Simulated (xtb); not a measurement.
FH2NZn, SMILES [Zn]([F])[NH2]. All values are semi-empirical tight-binding results from xtb (GFN2-xTB unless named), good for trends rather than for accurate numbers. Geometry: GFN2-xTB. One conformer was computed; it need not be the lowest.

Optimised geometry:

```xyz
5

Zn    -0.1302     0.0996    -0.0437
F      0.9277     1.0713    -0.9429
N     -0.3906    -1.3412     1.0280
H     -0.9583    -2.0842     0.6465
H     -0.7503    -1.1554     1.9531
```

For metal compounds this method's bond lengths and energies can be far off.

```yaml
point_group_as_xtb_finds_it: Cs
orbital_gap: 3.48 eV
zero_point_energy: 15.5 kcal/mol
G − E(el) at 298.15 K (modified RRHO): -2.2 kcal/mol
```

Computed atomic charges and the Wiberg bond orders between heavy atoms:
charges (e) Zn1 0.35, F2 -0.34, N3 -0.38, H4 0.19, H5 0.19. Bond orders Zn1–F2 0.88, Zn1–N3 1.04.
